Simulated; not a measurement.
A set of cells, compared by their band gap.

Cell A: NiO (distorted rock salt, R-3m), 64 atoms in the cell, the relaxed perfect crystal repeated, atoms not moved again; spin state with r2SCAN: moments up on 16 and down on 16 atoms, net moment 0.0 μB a cell, k-point mesh 3×3×3 on the run's own vectors.

Cell B: a supercell of 64 sites of NiO (distorted rock salt, R-3m) with one empty Ni site amid 6 O; spin state with r2SCAN: moments up on 15 and down on 16 atoms, net moment 0.0 μB a cell, k-point mesh 3×3×3.
```
CELL_PARAMETERS angstrom
      8.32546    -0.01175    -0.01175
     -0.01175     8.32546    -0.01175
     -0.01175    -0.01175     8.32546
ATOMIC_POSITIONS crystal
  Ni 0.00000 0.00000 0.00000
  O  0.25045 0.99999 0.99999
  Ni 0.00001 0.25052 0.25052
  O  0.25026 0.25026 0.25026
  Ni 0.25052 0.00001 0.25052
  O  0.99999 0.99999 0.25045
  Ni 0.25052 0.25052 0.00001
  O  0.99999 0.25045 0.99999
  Ni 0.00000 0.00000 0.50000
  O  0.25132 0.00011 0.49981
  Ni 0.00000 0.25050 0.74950
  O  0.25027 0.25027 0.74972
  Ni 0.25050 0.00000 0.74950
  O  0.00001 0.00001 0.74955
  Ni 0.25422 0.25422 0.50020
  O  0.00011 0.25132 0.49981
  Ni 0.00000 0.50000 0.00000
  O  0.25132 0.49981 0.00011
  Ni 0.00000 0.74950 0.25050
  O  0.25027 0.74972 0.25027
  Ni 0.25422 0.50020 0.25422
  O  0.00011 0.49981 0.25132
  Ni 0.25050 0.74950 0.00000
  O  0.00001 0.74955 0.00001
  Ni 0.00000 0.50000 0.50000
  O  0.22963 0.50006 0.50006
  Ni 0.99999 0.74948 0.74948
  O  0.25028 0.74973 0.74973
  Ni 0.25450 0.50000 0.74550
  O  0.99989 0.50019 0.74868
  Ni 0.25450 0.74550 0.50000
  O  0.99989 0.74868 0.50019
  Ni 0.50000 0.00000 0.00000
  O  0.74955 0.00001 0.00001
  Ni 0.50020 0.25422 0.25422
  O  0.74972 0.25027 0.25027
  Ni 0.74950 0.00000 0.25050
  O  0.49981 0.00011 0.25132
  Ni 0.74950 0.25050 0.00000
  O  0.49981 0.25132 0.00011
  Ni 0.50000 0.00000 0.50000
  O  0.74868 0.99989 0.50019
  Ni 0.50000 0.25450 0.74550
  O  0.74973 0.25028 0.74973
  Ni 0.74948 0.99999 0.74948
  O  0.50019 0.99989 0.74868
  Ni 0.74550 0.25450 0.50000
  O  0.50006 0.22963 0.50006
  Ni 0.50000 0.50000 0.00000
  O  0.74868 0.50019 0.99989
  Ni 0.50000 0.74550 0.25450
  O  0.74973 0.74973 0.25028
  Ni 0.74550 0.50000 0.25450
  O  0.50006 0.50006 0.22963
  Ni 0.74948 0.74948 0.99999
  O  0.50019 0.74868 0.99989
  O  0.77037 0.49994 0.49994
  Ni 0.49980 0.74578 0.74578
  O  0.74974 0.74974 0.74974
  Ni 0.74578 0.49980 0.74578
  O  0.49994 0.49994 0.77037
  Ni 0.74578 0.74578 0.49980
  O  0.49994 0.77037 0.49994
```

Cell C: a supercell of 64 sites of NiO (distorted rock salt, R-3m) with one empty O site amid 6 Ni; spin state with r2SCAN: moments up on 16 and down on 16 atoms, net moment 0.0 μB a cell, k-point mesh 3×3×3.
```yaml
crystal:
  lattice:
    - [8.32546, -0.01175, -0.01175]
    - [-0.01175, 8.32546, -0.01175]
    - [-0.01175, -0.01175, 8.32546]
  atoms:
    - { symbol: Ni, position: [0.00033, 0.99966, 0.99966] }
    - { symbol: O, position: [0.25000, 0.00000, 0.00000] }
    - { symbol: Ni, position: [0.99867, 0.24867, 0.24867] }
    - { symbol: O, position: [0.24895, 0.25060, 0.25060] }
    - { symbol: Ni, position: [0.24980, 0.99887, 0.25172] }
    - { symbol: O, position: [0.99993, 0.99916, 0.24993] }
    - { symbol: Ni, position: [0.24980, 0.25172, 0.99887] }
    - { symbol: O, position: [0.99993, 0.24993, 0.99916] }
    - { symbol: Ni, position: [0.00172, 0.99887, 0.49980] }
    - { symbol: O, position: [0.25000, 0.00000, 0.50000] }
    - { symbol: Ni, position: [0.00023, 0.25023, 0.74926] }
    - { symbol: O, position: [0.25000, 0.25284, 0.74716] }
    - { symbol: Ni, position: [0.25020, 0.00113, 0.74828] }
    - { symbol: O, position: [0.00048, 0.00000, 0.74952] }
    - { symbol: Ni, position: [0.24735, 0.26170, 0.49735] }
    - { symbol: O, position: [0.00060, 0.25060, 0.49895] }
    - { symbol: Ni, position: [0.00172, 0.49980, 0.99887] }
    - { symbol: O, position: [0.25000, 0.50000, 0.00000] }
    - { symbol: Ni, position: [0.00023, 0.74926, 0.25023] }
    - { symbol: O, position: [0.25000, 0.74716, 0.25284] }
    - { symbol: Ni, position: [0.24735, 0.49735, 0.26170] }
    - { symbol: O, position: [0.00060, 0.49895, 0.25060] }
    - { symbol: Ni, position: [0.25020, 0.74828, 0.00113] }
    - { symbol: O, position: [0.00048, 0.74952, 0.00000] }
    - { symbol: Ni, position: [0.01170, 0.49735, 0.49735] }
    - { symbol: Ni, position: [0.00074, 0.74977, 0.74977] }
    - { symbol: O, position: [0.25105, 0.74940, 0.74940] }
    - { symbol: Ni, position: [0.25265, 0.50265, 0.73830] }
    - { symbol: O, position: [0.00284, 0.50000, 0.74716] }
    - { symbol: Ni, position: [0.25265, 0.73830, 0.50265] }
    - { symbol: O, position: [0.00284, 0.74716, 0.50000] }
    - { symbol: Ni, position: [0.49967, 0.00034, 0.00034] }
    - { symbol: O, position: [0.75000, 0.00000, 0.00000] }
    - { symbol: Ni, position: [0.49926, 0.25023, 0.25023] }
    - { symbol: O, position: [0.74916, 0.24993, 0.24993] }
    - { symbol: Ni, position: [0.74966, 0.99966, 0.25033] }
    - { symbol: O, position: [0.49952, 0.00000, 0.25048] }
    - { symbol: Ni, position: [0.74966, 0.25033, 0.99966] }
    - { symbol: O, position: [0.49952, 0.25048, 0.00000] }
    - { symbol: Ni, position: [0.49828, 0.00113, 0.50020] }
    - { symbol: O, position: [0.75000, 0.00000, 0.50000] }
    - { symbol: Ni, position: [0.49977, 0.25074, 0.74977] }
    - { symbol: O, position: [0.75000, 0.25048, 0.74952] }
    - { symbol: Ni, position: [0.75034, 0.00034, 0.74967] }
    - { symbol: O, position: [0.50007, 0.00084, 0.75007] }
    - { symbol: Ni, position: [0.74887, 0.25172, 0.49980] }
    - { symbol: O, position: [0.49716, 0.25284, 0.50000] }
    - { symbol: Ni, position: [0.49828, 0.50020, 0.00113] }
    - { symbol: O, position: [0.75000, 0.50000, 0.00000] }
    - { symbol: Ni, position: [0.49977, 0.74977, 0.25074] }
    - { symbol: O, position: [0.75000, 0.74952, 0.25048] }
    - { symbol: Ni, position: [0.74887, 0.49980, 0.25172] }
    - { symbol: O, position: [0.49716, 0.50000, 0.25284] }
    - { symbol: Ni, position: [0.75034, 0.74967, 0.00034] }
    - { symbol: O, position: [0.50007, 0.75007, 0.00084] }
    - { symbol: Ni, position: [0.48830, 0.50265, 0.50265] }
    - { symbol: O, position: [0.75000, 0.50000, 0.50000] }
    - { symbol: Ni, position: [0.50133, 0.75133, 0.75133] }
    - { symbol: O, position: [0.75084, 0.75007, 0.75007] }
    - { symbol: Ni, position: [0.75113, 0.50020, 0.74828] }
    - { symbol: O, position: [0.49940, 0.50105, 0.74940] }
    - { symbol: Ni, position: [0.75113, 0.74828, 0.50020] }
    - { symbol: O, position: [0.49940, 0.74940, 0.50105] }
```

Cell D: a supercell of 64 sites of NiO (distorted rock salt, R-3m) with one empty O site amid 6 Ni; one empty Ni site amid 6 O; the closest two of these centres are 2.1 Å apart; spin state with r2SCAN: moments up on 16 and down on 15 atoms, net moment 2.0 μB a cell, k-point mesh 3×3×3.
```yaml
crystal:
  lattice:
    - [8.32546, -0.01175, -0.01175]
    - [-0.01175, 8.32546, -0.01175]
    - [-0.01175, -0.01175, 8.32546]
  atoms:
    - { symbol: Ni, position: [0.00092, 0.00165, 0.00041] }
    - { symbol: O, position: [0.25021, 0.99772, 0.00034] }
    - { symbol: Ni, position: [0.00462, 0.24943, 0.25462] }
    - { symbol: O, position: [0.24995, 0.25497, 0.23939] }
    - { symbol: Ni, position: [0.25093, 0.00703, 0.25692] }
    - { symbol: O, position: [0.00135, 0.99936, 0.25135] }
    - { symbol: Ni, position: [0.24996, 0.24956, 0.00078] }
    - { symbol: O, position: [0.99817, 0.25149, 0.00003] }
    - { symbol: Ni, position: [0.00692, 0.00703, 0.50093] }
    - { symbol: O, position: [0.25016, 0.98424, 0.50016] }
    - { symbol: Ni, position: [0.00422, 0.24934, 0.74594] }
    - { symbol: O, position: [0.24986, 0.25512, 0.76163] }
    - { symbol: Ni, position: [0.25030, 0.00667, 0.74511] }
    - { symbol: O, position: [0.00106, 0.99942, 0.74937] }
    - { symbol: O, position: [0.98939, 0.25497, 0.49995] }
    - { symbol: Ni, position: [0.99931, 0.49923, 0.00003] }
    - { symbol: O, position: [0.24992, 0.50576, 0.00001] }
    - { symbol: Ni, position: [0.00038, 0.75069, 0.25038] }
    - { symbol: O, position: [0.24988, 0.74199, 0.25411] }
    - { symbol: Ni, position: [0.24956, 0.49463, 0.24400] }
    - { symbol: O, position: [0.00313, 0.50026, 0.25313] }
    - { symbol: Ni, position: [0.25009, 0.75233, 0.99969] }
    - { symbol: O, position: [0.00033, 0.74935, 0.99999] }
    - { symbol: Ni, position: [0.99400, 0.49463, 0.49956] }
    - { symbol: Ni, position: [0.00035, 0.75072, 0.74957] }
    - { symbol: O, position: [0.24974, 0.74327, 0.74571] }
    - { symbol: Ni, position: [0.24916, 0.49501, 0.75443] }
    - { symbol: O, position: [0.00335, 0.50057, 0.74622] }
    - { symbol: Ni, position: [0.24904, 0.74859, 0.49904] }
    - { symbol: O, position: [0.00411, 0.74199, 0.49988] }
    - { symbol: Ni, position: [0.49965, 0.00163, 0.00024] }
    - { symbol: O, position: [0.75020, 0.99925, 0.00020] }
    - { symbol: Ni, position: [0.49594, 0.24934, 0.25422] }
    - { symbol: O, position: [0.75003, 0.25149, 0.24817] }
    - { symbol: Ni, position: [0.75041, 0.00165, 0.25092] }
    - { symbol: O, position: [0.49937, 0.99942, 0.25106] }
    - { symbol: Ni, position: [0.74991, 0.24967, 0.99991] }
    - { symbol: O, position: [0.50180, 0.25153, 0.00014] }
    - { symbol: Ni, position: [0.49511, 0.00667, 0.50030] }
    - { symbol: O, position: [0.75034, 0.99772, 0.50021] }
    - { symbol: Ni, position: [0.49496, 0.24898, 0.74496] }
    - { symbol: O, position: [0.75014, 0.25153, 0.75180] }
    - { symbol: Ni, position: [0.75024, 0.00163, 0.74965] }
    - { symbol: O, position: [0.49930, 0.99959, 0.74930] }
    - { symbol: Ni, position: [0.75078, 0.24956, 0.49996] }
    - { symbol: O, position: [0.51163, 0.25512, 0.49986] }
    - { symbol: Ni, position: [0.50028, 0.49928, 0.99931] }
    - { symbol: O, position: [0.74983, 0.50159, 0.99983] }
    - { symbol: Ni, position: [0.49957, 0.75072, 0.25035] }
    - { symbol: O, position: [0.74999, 0.74935, 0.25033] }
    - { symbol: Ni, position: [0.75003, 0.49923, 0.24931] }
    - { symbol: O, position: [0.49622, 0.50057, 0.25335] }
    - { symbol: Ni, position: [0.75001, 0.75119, 0.00001] }
    - { symbol: O, position: [0.49964, 0.74942, 0.99983] }
    - { symbol: Ni, position: [0.50443, 0.49501, 0.49916] }
    - { symbol: O, position: [0.75001, 0.50576, 0.49992] }
    - { symbol: Ni, position: [0.49937, 0.75106, 0.74937] }
    - { symbol: O, position: [0.74983, 0.74942, 0.74964] }
    - { symbol: Ni, position: [0.74931, 0.49928, 0.75028] }
    - { symbol: O, position: [0.49589, 0.50071, 0.74589] }
    - { symbol: Ni, position: [0.74969, 0.75233, 0.50009] }
    - { symbol: O, position: [0.49571, 0.74327, 0.49974] }
```

Plane-wave PAW calculations with the program, its default PAW set, cutoff 500 eV. The structures are at rest with r2SCAN, within the held lattices. Neutral cells; Fermi-Dirac smearing of at most 0.05 eV in the solids, energies taken to zero width. Larger cells are relaxed on a coarser mesh till forces fall under 0.03 eV/Å, which some starts already meet. Cells are local rest points, mostly with their start's symmetry. The d electrons get no Hubbard U. No search over spin orders was made beyond those shown. Values are for these cell sizes. A dispersion term ran beside these levels; it doesn't touch the electrons. Gaps are highest filled to lowest empty Kohn-Sham level on the run's k-point mesh, states of defects and surfaces included; edges off the mesh make the true gap smaller, and under 0.08 eV counts as none; a gap is called direct where the least direct separation is within 0.02 eV of it.

**Question.** What does r2SCAN give for the band gap of each cell (eV)?

**Answer.** 
| system | r2SCAN |
|---|---|
| A | 2.50 |
| B | none |
| C | 1.63 |
| D | 0.27 |

With r2SCAN the value is lowest for B and highest for A.
